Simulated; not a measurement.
# Is YNiAu in the AlB2 type a stable metal?, part 2 of 3

The plan: relax YNiAu in the AlB2 type, check its phonons, and, if the lattice is stable, compute its Eliashberg function and ρ(T).

DFT PBE, scalar-relativistic, plane waves, PAW; PAW set soft_1.

So far. Step 2 (Relaxing cell and atoms): The largest force is now zero by symmetry and the largest stress component 0.017 GPa. Step 3 (Tight relaxation): The largest force is now zero by symmetry and the largest stress component 0.0029 GPa, small enough for phonons. The relaxed cell has a = 4.364, c = 3.627 Å (conventional setting).

The structure was built from a prototype and need not be the compound's stable phase.

**4. Phonons by linear response: q 2×2×2, k 4×4×4**

Couplings are defined for a stable lattice alone, so phonons come first.

The input, input.yaml:

```yaml
crystal:
  lattice:
    - [4.3640712979, 0.0, 0.0]
    - [-2.1820356489, 3.7793966079, 0.0]
    - [0.0, 0.0, 3.6274789633]
  atoms:
    - { symbol: "Y", position: [0.0, 0.0, 0.0] }
    - { symbol: Au, position: [0.3333333333, 0.6666666667, 0.5] }
    - { symbol: Ni, position: [0.6666666667, 0.3333333333, 0.5] }
kpoints:
  mp_grid: { grid: [4, 4, 4] }
hamiltonian:
  xc: pbe
  pseudopotentials: { kind: paw, paw: { folder: soft_1 } }
scf:
  occupations: { method: methfessel_paxton, width: 0.2 }
output:
  eigenvalues: true
phonons:
  method: dfpt
  qmesh: [2, 2, 2]
  temperatures: { t_max: 1000, t_step: 50 }
  qpath:
    path:
      - [[0.0, 0.0, 0.0], [0.5, 0.0, 0.0], [0.33333333, 0.33333333, 0.0], [0.0, 0.0, 0.0], [0.0, 0.0, 0.5], [0.5, 0.0, 0.5], [0.33333333, 0.33333333, 0.5], [0.0, 0.0, 0.5]]
      - [[0.5, 0.0, 0.5], [0.5, 0.0, 0.0]]
      - [[0.33333333, 0.33333333, 0.5], [0.33333333, 0.33333333, 0.0]]
    npoints: 10
```

On the command line:

```sh
$ dft run input.yaml --threads 4 --pin off --max-ram 12288MiB --backend cpu --events-out ev --progress --plain --runs-dir out
```

Numbers of over 12 decimals in the logs are rounded to 6 here.

The program printed:

```text
Warning: phonons: the dynamical matrix that this run interpolates holds no multipole term above the dipole-dipole one, and a site of this crystal is no centre of inversion, so its interpolated transverse optical and acoustic branches and sound speeds can stay off near Gamma, and the density of states and the thermodynamics with them. What a run solves at a wave vector of phonons.qpoints, Gamma apart, where the deck admits one, is free of this, and under fd what a larger phonons.supercell samples
[...]
Crystal: 3 atoms, lattice volume = 59.830 Å³
Basis set: ecut = 420 eV, 1147 PW (Γ), exchange–correlation on 60×60×50 points (8 copies of the dense FFT grid, shifted against one another)
Bands: 29, of which v1, the nominal top of the filled ones, is band 24 counted from 1 (23 counted from 0)
Symmetry: 12 space group operations
k-points: 12 of 64 (time reversal used)
[...]
SCF iter   1: F=—  HF=-22857.098133 eV  |F-HF|=—  |Δ(HF+E_count)|=         —  Δρ=3.80e-1  dr2=1.32e2  ethr=3.10e-3  ⟨swp⟩=5.1  Hψ=1231  notcnv=0
[...]
SCF iter  16: F=-22841.310511 eV  HF=-22841.310511 eV  |F-HF|=7.28e-12  |Δ(HF+E_count)|=    0.00e0  S|Δr|=    0.00e0  Δρ=5.72e-8  dr2=2.00e-12  ethr=1.00e-12  ⟨swp⟩=6.7  Hψ=1552  notcnv=0
SCF 1 converged in 16 iterations: F = -22841.310511 eV  dr2 = 2.00e-12
[...]
SCF iter   5: F=-22841.310511 eV  HF=-22841.310511 eV  |F-HF|=7.28e-12  |Δ(HF+E_count)|=  7.28e-12  S|Δr|=    0.00e0  Δρ=1.43e-7  dr2=9.47e-12  ethr=1.00e-12  ⟨swp⟩=2.1  Hψ=618  notcnv=0
SCF 2 converged in 5 iterations: F = -22841.310511 eV  dr2 = 9.47e-12
phonons: the bands overlap, so this run is a metal and interpolates without the dipole-dipole term. If the crystal is really an insulator or semiconductor, its LO-TO splitting is missing
NSCF: frozen V_eff on 12 k-points
[...]
DFPT response loops at q = (0, 0, 0) (fractional): preconditioner auto → Kerker (q_TF=auto, 2.630 Å⁻¹) (partly filled bands, converged f_vac=0.000); β = 1.00, the filter's whole step (`scf.mixing.beta` (0.50) is not read by the response loops under this deck's `scf.mixing.preconditioner`; to damp them name `kerker` or `kerker_dos`, under which they read `scf.mixing.beta`, and type it under 1.00, their step now; both keys bind the ground state too); Broyden in place of MSR1
[...]
SCF converged after 16 iterations
Stability not checked: this state was not tested for a lower state beside it, because cold or Methfessel-Paxton smearing, or corrected tetrahedra, fill the levels in a way that the test cannot read (fill_not_monotonic; see scf.lower_state_search)
Free energy (F): -22841.310511 eV
[...]
Internal energy: -22841.312626 eV  (E = F + TS)
E sigma→0 (E₀):  -22841.311040 eV
Entropy (-TS):   0.002115 eV (0.705 meV/atom)
Fermi energy:    14.300943 eV
Step filling:    the computed levels leave a gap of 0.1231 eV = 0.6 smearing widths at the electron count; against every level under it full and every level over it empty, smearing changes F+E_penalty+E_count by +2.975 meV and its σ→0 estimate by +2.446 meV
[...]
--- Band table (eV; the first three rows and the last of 12) ---
  k-point 0: bands = [... 20 lower, 12.7304, 13.2085, 13.2085, 14.9130, 14.9130, 15.5414, 18.2528, 18.2528, ... 1 higher]
  k-point 1: bands = [... 20 lower, 12.9411, 13.1719, 13.1719, 14.9708, 15.9542, 15.9542, 17.6472, 17.6472, ... 1 higher]
  k-point 2: bands = [... 20 lower, 12.4889, 13.1177, 13.1177, 13.6997, 17.2002, 17.2002, 17.5388, 17.5388, ... 1 higher]
  k-point 11: bands = [... 20 lower, 13.1205, 13.2718, 13.6519, 14.0035, 14.3576, 14.9910, 15.0607, 18.4032, ... 1 higher]
--- Phonons (Γ-DFPT): 6 representative perturbations + reference (Σ response iterations 21) ---
  ASR residual: 2.677e-5 → 0.000e0 eV/Å²; symmetrization residual: 2.099e-5 eV/Å²
  ASR residual per site (eV/Å²): 2.51e-5 2.68e-5 2.32e-5
  Γ frequencies (cm⁻¹): 0.00 0.00 0.00 93.18 118.30 118.30 125.14 201.17 201.17
--- Phonons (arbitrary-q DFPT): 4 irreducible q on the 2×2×2 mesh ---
  q = [0.0000, 0.0000, 0.0000] (star 1, of the zone-centre solve; hermiticity 4.77e-6, symmetrization 3.40e-10): -0.00 -0.00 0.00 93.18 118.30 118.30 125.14 201.17 201.17
  q = [0.0000, 0.0000, -0.5000] (star 1, 6 solved perturbations in 99 linear systems a pass and spin channel, the states on 21 of 64 k-point pairs; hermiticity 6.11e-6, symmetrization 2.69e-9): 36.03 60.96 60.96 76.49 97.38 97.38 166.53 201.30 201.30
  q = [0.0000, -0.5000, 0.0000] (star 3, 9 solved perturbations on 21 of 64 k-point pairs; hermiticity 4.60e-6, symmetrization 4.87e-10): 35.06 57.12 71.03 92.25 100.56 121.78 124.81 179.82 205.37
[...]
sum rule: each row above includes the acoustic sum rule's correction from the zone centre's row sums; it moved no ω² by more than (0.33 cm⁻¹)²
  mesh force constants: q→R imaginary residual 1.65e-17; ASR residual 2.677e-5 → 0.000e0 eV/Å²; symmetrization residual 1.066e-14 eV/Å²
  interpolated dispersion: 93 rows × 9 modes
  density of states and harmonic sums: on the 16×16×18 q-mesh, interpolated from the force constants of a 2×2×2 supercell (no non-analytic term)
  largest difference from the sums on the solved wave vectors: F 1.94e-1 eV, S 2.56e-4 and C_V 6.22e-5 eV/K
  zero-point energy: 0.060377 eV/cell   skipped modes (ω ≤ 0): 16, of them read as no rigid motion or as one in doubt: 13 (2.799e-2 modes/cell left out, lowest -17.59 cm⁻¹)   left out of the sums: 3.18e-3 of the cell's modes: C_V's classical limit lies that fraction below 3 k_B per atom; for a crystal, a wire or a layer, F and S can be off by more, and a phonons.interpolated_qmesh denser along its periods is the remedy for the sampling
```

Wall time 30 s (4 threads of Arm Neoverse V2, shared host); peak memory 0.56 GiB; 1.8 min of CPU time.

The column dr2 measures how far the density is from self-consistency, as an energy; F and HF (Harris–Foulkes) agree once it is small.

Numbers from this step:

```yaml
share_of_imaginary_modes_in_the_plain_interpolation_between_solved_wavevectors: 0.0028
highest_frequency_solved_or_plainly_interpolated: 212.8 cm⁻¹
```

Solved on the 2×2×2 mesh alone; all other wavevectors are interpolated. The phonon branches at the labelled points (cm⁻¹):

```
    point  branch 1  branch 2  branch 3  branch 4  branch 5  branch 6  branch 7  branch 8  branch 9
        Γ         0         0         0        93       118       118       125       201       201
  halfway        27        32        72        86       109       115       124       193       204
        M        35        57        71        92       101       122       125       180       205
  halfway        40        59        73        84       105       119       128       179       205
        K        43        62        75        79       105       116       134       177       204
  halfway        32        37        77        84       111       112       123       190       204
        Γ         0         0         0        93       118       118       125       201       201
  halfway        38        38        59        72       110       110       145       201       201
        A        36        61        61        76        97        97       166       201       201
  halfway        27        50        58        74       102       105       163       193       205
        L       -18        25        55        94       106       108       151       188       209
  halfway       -12        22        43       101       104       112       152       183       211
        H        -3        16        33        99       113       114       151       178       213
  halfway        25        44        53        81       101       108       162       190       207
        A        36        61        61        76        97        97       166       201       201
jump to L       -18        25        55        94       106       108       151       188       209
  halfway        41        47        55        93       103       114       139       183       207
        M        35        57        71        92       101       122       125       180       205
jump to H        -3        16        33        99       113       114       151       178       213
  halfway        38        42        54        87       110       126       136       178       208
        K        43        62        75        79       105       116       134       177       204
```

The phonon branches as a text plot (rows in cm⁻¹):

```
    208 |   ************            **************  *************
    198 |***           **************            ***
    189 |   **        *              *****     **   **
    179 |     ********                    *****       ***********
    170 |                        ****            ***
    160 |                      **    *        ***
    150 |                             ********      **     *
    141 |                    **                       *     *
    131 |        ****       *                          **    ****
    122 |*********  *********                           *** ** **
    112 | ***     ** *****   **       **********    ****   ****
    102 |    ********          ** ***************** *******    **
     93 |***  **        *****    **   ***          **********
     83 |   **  ********     *       *         *             ****
     74 |   * ********        ***** *           * **     **    **
     64 |  *     ***   *         ***             ***   **     * *
     54 |     ***   **  *    ****   *****      ***  *** ***  * *
     45 |    *    *** *         *    *   *    **     ****    ****
     35 | * ******   **  *   **  ***      ****   ****    ******
     26 |  **          **   *       ******    ***    *     **
     16 |**              * **             *****            *
      6 |*                 *                **      *
     -3 |                 *           *    *
    -13 |                              ****
         Γ     M   K      Γ      A      L  H      A|L    M|H    K
```

Lowest modes at the softest wavevector of the mesh. Modes at q = (0.500, 0.000, 0.500), with each element's share of the kinetic energy (negative means imaginary):

```
mode  frequency (cm⁻¹)  Y %  Au %  Ni %
   1             -17.6   34    54    13
   2              25.2    1    14    85
   3              55.1    0    76    24
   4              94.0    7    86     7
   5             106.2  100     0     0
   6             108.2   65    32     2
```

Displacements in mode 1 (-17.6 cm⁻¹), the largest set to 1, in the home cell:
```
Y1  -1.00 -0.58  0.00
Au2  0.00  0.00 -0.98
Ni3  0.00  0.00 -0.87
```

Displacements in mode 5 (106.2 cm⁻¹), the largest set to 1, in the home cell:
```
Y1  -0.58  1.00  0.00
Au2  0.00  0.00  0.00
Ni3  0.00  0.00  0.00
```

Among the solved wavevectors the lowest mode, translations apart, is -17.6 cm⁻¹, imaginary.

(Continued in part 3 of 3.)

[Logs are printed without paths, hosts, clocks, repeated set-up lines and the standing remarks that a program may print on its own settings, such as how far it seeks lower states.]

[Hosts, paths, dates, database ids (printed as entryN), source tags and the programs' standing remarks are cut or masked in the printed files.]
